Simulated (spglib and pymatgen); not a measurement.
Space group I4/mmm (No. 139); a = 4.224 Å, b = 4.224 Å, c = 20.143 Å, α = 90.00°, β = 90.00°, γ = 90.00°

```
atom  site  symmetry       x       y       z
----  ----  --------  ------  ------  ------
Ba      4e       4mm  0.0000  0.0000  0.4110
Zn      2a     4/mmm  0.0000  0.0000  0.0000
Zn      4d      -4m2  0.0000  0.5000  0.2500
As      4e       4mm  0.0000  0.0000  0.1749
O       4c      mmm.  0.0000  0.5000  0.0000
```

Question: Do the factor-group analysis of the Γ-point phonons.

Answer: Point group 4/mmm, 9 atoms in the primitive cell, 27 modes. Γ = 2A1g + B1g + 3Eg + 5A2u + B2u + 6Eu. Acoustic: A2u + Eu. IR active: 4A2u + 5Eu. Raman active: 2A1g + B1g + 3Eg. Silent: B2u. (Labels as in phonopy's character tables, standard setting.)

Question: Can this crystal be polar, piezoelectric or chiral, and how many independent tensor components has it?

Answer: 
| Item | Result |
|---|---|
| Point group | 4/mmm |
| Centre of inversion | yes |
| Chiral (Sohncke) group | no |
| Spontaneous polarisation | forbidden |
| Dielectric tensor | 2 independent; non-zero ε11, ε22, ε33 |
| Piezoelectric tensor | all zero |
| Elastic tensor | 6 independent; non-zero C11, C12, C13, C22, C23, C33, C44, C55, C66 |

(Cartesian frame: a along x, b in the xy plane; Voigt indices.)

Structure: Materials Project mp-14769, relaxed with DFT. Analysis: spglib and pymatgen, 0.01 Å.
